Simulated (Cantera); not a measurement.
Standard-state values (1 bar) from the NASA 1993 polynomials, evaluated with Cantera. Values are per mole of reaction as written; species without (g) are pure solids or liquids, kept so even where they would boil at 1 bar.

Question: Between 1675 and 1850 K, where is each reaction favourable under standard conditions?
- 2 KF + HCl(g) ⇌ KHF2 + KCl

Answer: 
- 2 KF + HCl(g) ⇌ KHF2 + KCl: ΔG° is 30 kJ at 1675 K and 48 kJ at 1850 K; it stays positive (K < 1). ΔH° is -134 kJ and ΔS° -98 J/K at 1850 K.
